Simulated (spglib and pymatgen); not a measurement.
Space group Pmmm (No. 47); a = 2.816 Å, b = 3.354 Å, c = 5.404 Å, α = β = γ = 90.00°

```json
[
 {"atom": "Cu", "site": "1h", "symmetry": "mmm", "x": "0.5000", "y": "0.5000", "z": "0.5000"},
 {"atom": "Ag", "site": "1a", "symmetry": "mmm", "x": "0.0000", "y": "0.0000", "z": "0.0000"},
 {"atom": "O", "site": "2r", "symmetry": "mm2", "x": "0.0000", "y": "0.5000", "z": "0.2708"}
]
```

The cell is strained by -2 % along [100]; perpendicular directions and fractional coordinates are kept.

Question: What space group results, and how do the sites split?

Answer: Orthorhombic, point group mmm (order 8, from 8), Pearson symbol oP4. Geometry alone; nothing is said of energy. Sites in one of the equivalent settings:

Space group Pmmm (No. 47); a = 2.760 Å, b = 3.354 Å, c = 5.404 Å, α = β = γ = 90.00°

| atom | site | symmetry | x | y | z |
|---|---|---|---|---|---|
| Cu | 1h | mmm | 0.5000 | 0.5000 | 0.5000 |
| Ag | 1a | mmm | 0.0000 | 0.0000 | 0.0000 |
| O | 2r | mm2 | 0.0000 | 0.5000 | 0.2708 |

Structure: Materials Project mp-996975, relaxed with DFT. Analysis: spglib and pymatgen, 0.01 Å.
